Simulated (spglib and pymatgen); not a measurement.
Film: GdIr3, Pm-3m (No. 221), a = b = c = 4.0564 Å, α = β = γ = 90.00°.

Substrate: SrTiO3, Pm-3m (No. 221), a = b = c = 3.9127 Å, α = β = γ = 90.00°; face (001).

Question: How well do low-index faces of GdIr3 match SrTiO3 (001)? Give a small common cell within about 3 % in length and 1 % in angle.

Answer: This is not unique; one that fits is lattice matching after Zur and McGill, cells up to 250 Å², about 3 % in length and 1 % in angle, strain as put on the film; geometry alone, chemistry at the interface ignored.

```tsv
film face	film meshes	substrate meshes	area (Å²)	side 1 (Å)	side 2 (Å)	angle (°)	strain 1 (%)	strain 2 (%)
(001)	8	9	137.8	11.74	11.74	90.0	+2.3	+2.3
(110)	none	–	–	–	–	–	–	–
(111)	8	15	229.6	11.74	19.56	90.0	+2.3	-1.6
(211)	none	–	–	–	–	–	–	–
```

SrTiO3: Coordinates from mp-5229 of the Materials Project (computed, not measured).

Coordinates from mp-510400 of the Materials Project (computed, not measured). Worked out with spglib and pymatgen to 0.01 Å.
